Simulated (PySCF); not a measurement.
Gas-phase reaction: BF(OH)2 + BH2F = F2 + 2 B + 2 H2O

Computed with PySCF (xtb for GFN2) and rigid-rotor harmonic-oscillator thermochemistry at 1 bar. † marks an energy on the PBE0/def2-TZVP geometry and frequencies; other levels use their own. MP2 and CCSD(T) freeze the core. 6-31G* has spherical d functions here. Open shells (unrestricted): B (multiplicity 2, electronic degeneracy 6); the rest are closed-shell singlets. GFN2 has no spin-polarisation term. Spin-orbit splitting is ignored; it lowers the true energy and changes the entropy of B. BF(OH)2, BH2F: computed as isolated molecules; such fragments, hydroxides, amides, oligomers or adducts are transient or little studied in the gas. MP2 isn't extrapolated to the basis-set limit; its ΔH°(298 K) is 2134.1 kJ in def2-SVP and 2076.7 kJ in def2-TZVPP. CCSD(T) isn't extrapolated to the basis-set limit; its ΔH°(298 K) is 2038.9 kJ in def2-SVP and 1986.7 kJ in def2-TZVPP. The harmonic model lacks anharmonicity and excited electronic states, which grow with temperature; levels with a mode under 35 cm⁻¹ are left out. Internal rotation in BF(OH)2 is treated as a harmonic vibration of one conformer, which makes the entropy rough.

ΔH° and ΔS° at 298 K: BLYP/def2-TZVP† 1989 kJ, 388 J/K; CCSD(T)/def2-TZVPP† 1987 kJ, 388 J/K; GFN2-xTB 2385 kJ, 387 J/K; HF/6-31G* 1994 kJ, 389 J/K; MP2/def2-TZVPP† 2077 kJ, 388 J/K.

**Question.** With the heat capacities included, give log10 K (1 bar) at 500, 1000, 1800, 2000, 2500 K from BLYP/def2-TZVP†, CCSD(T)/def2-TZVPP†, GFN2-xTB, HF/6-31G*, MP2/def2-TZVPP†.

**Answer.** 
| T (K) | BLYP/def2-TZVP† | CCSD(T)/def2-TZVPP† | GFN2-xTB | HF/6-31G* | MP2/def2-TZVPP† |
|---|---|---|---|---|---|
| 500 | -187.4 | -187.1 | -228.8 | -187.8 | -196.5 |
| 1000 | -83.2 | -83.1 | -104.0 | -83.3 | -87.8 |
| 1800 | -37.1 | -37.1 | -48.8 | -37.1 | -39.7 |
| 2000 | -31.4 | -31.3 | -41.9 | -31.3 | -33.7 |
| 2500 | -21.1 | -21.1 | -29.5 | -21.0 | -23.0 |
